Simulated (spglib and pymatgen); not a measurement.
CuSeO3: a form to analyse

Space group Pnma (No. 62); a = 6.152 Å, b = 7.307 Å, c = 5.477 Å, α = 90.00°, β = 90.00°, γ = 90.00°

```tsv
atom	site	symmetry	x	y	z
Cu	4b	-1	0.0000	0.0000	0.5000
Se	4c	.m.	0.0456	0.2500	0.0087
O	8d	1	0.2059	0.0676	0.9152
O	4c	.m.	0.0713	0.2500	0.3347
```

### Question
Compute the powder pattern for Cu Kα radiation (λ = 1.54184 Å).

### Answer
Simulated powder pattern, Cu Kα, λ = 1.54184 Å (kinematic, ideal powder, no thermal factors, no anomalous dispersion; the 30 strongest lines at most, above 1 %, up to 2θ = 90°):

| 2θ (°) | I/Imax (%) | hkl |
|---|---|---|
| 24.95 | 11 | (111) |
| 29.03 | 27 | (200) |
| 31.56 | 13 | (210) |
| 32.70 | 35 | (002) |
| 32.87 | 100 | (121) |
| 35.90 | 2.3 | (102) |
| 44.29 | 17 | (202) |
| 46.09 | 3.5 | (212) |
| 49.05 | 3.8 | (311) |
| 49.93 | 11 | (040) |
| 53.94 | 23 | (321) |
| 58.47 | 26 | (123) |
| 58.79 | 11 | (240) |
| 60.17 | 2.9 | (400) |
| 60.97 | 8.9 | (042) |
| 61.49 | 4.3 | (331) |
| 61.63 | 2.6 | (410) |
| 68.53 | 2.5 | (004) |
| 68.92 | 11 | (242) |
| 70.19 | 3.4 | (402) |
| 70.22 | 3.1 | (313) |
| 71.54 | 2.2 | (412) |
| 72.72 | 3.1 | (430) |
| 74.24 | 7.3 | (323) |
| 76.09 | 4.6 | (204) |
| 80.78 | 2.1 | (333) |
| 81.21 | 2.4 | (511) |
| 82.04 | 2.3 | (432) |
| 82.68 | 7.7 | (161) |
| 89.44 | 3.1 | (044) |

The structure is the DFT-relaxed one (GGA, GGA+U or r2SCAN) of Materials Project entry mp-22414. (spglib and pymatgen; tolerance 0.01 Å.)
